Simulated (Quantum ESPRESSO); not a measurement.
**Convergence series on GeSb (F-43m, 2 atoms in the cell)**

```xyz
2
Lattice="0.0000 3.2152 3.2152 3.2152 0.0000 3.2152 3.2152 3.2152 0.0000" Properties=species:S:1:pos:R:3 pbc="T T T"
Ge     4.8228     4.8228     4.8228
Sb     0.0000     0.0000     0.0000
```

Method: PBEsol, PSlibrary PAW (PBE) pseudopotentials (plane waves; Quantum ESPRESSO).

The starting cell comes from a database of computed structures (which also holds hypothetical and non-ambient phases and stackings), without a prior relaxation at this level.

Held fixed: ecutwfc = 30 Ry; ecutrho = 180 Ry; occupations = smearing; smearing = marzari-vanderbilt; degauss = 0.019992 Ry; input_dft = pbesol; potentials = {Ge: Ge.pbe-n-kjpaw_psl.1.0.0.UPF, Sb: Sb.pbe-n-kjpaw_psl.1.0.0.UPF}; conv_thr = 1e-10 Ry; mixing_beta = 0.4.

ΔF is the free energy per atom less that of the last row (automatic 22 22 22 0 0 0).

```tsv
K_POINTS	ΔF (meV/atom)	pressure (GPa)	k-points	plane waves
automatic 1 1 1 0 0 0	5663.7	45.76	1	1243
automatic 2 2 2 0 0 0	306.8	4.01	3	1243
automatic 3 3 3 0 0 0	-85.7	-2.55	4	1258
automatic 4 4 4 0 0 0	-36.0	-2.82	8	1257
automatic 5 5 5 0 0 0	-10.9	-2.23	10	1263
automatic 6 6 6 0 0 0	-7.4	-1.84	16	1267
automatic 7 7 7 0 0 0	-11.7	-1.74	20	1267
automatic 9 9 9 0 0 0	-1.31	-1.82	35	1261
automatic 10 10 10 0 0 0	0.85	-1.68	47	1266
automatic 12 12 12 0 0 0	-0.46	-1.66	72	1267
automatic 14 14 14 0 0 0	0.16	-1.69	104	1267
automatic 17 17 17 0 0 0	0.01	-1.68	165	1267
automatic 22 22 22 0 0 0	0.00	-1.69	328	1267
```

Pressure within 0.5 GPa of the last row: from K_POINTS = automatic 6 6 6 0 0 0 on; the one before it is off by 0.55 GPa. The value it settles on is -1.7 GPa at this level of theory and with the other settings as held.
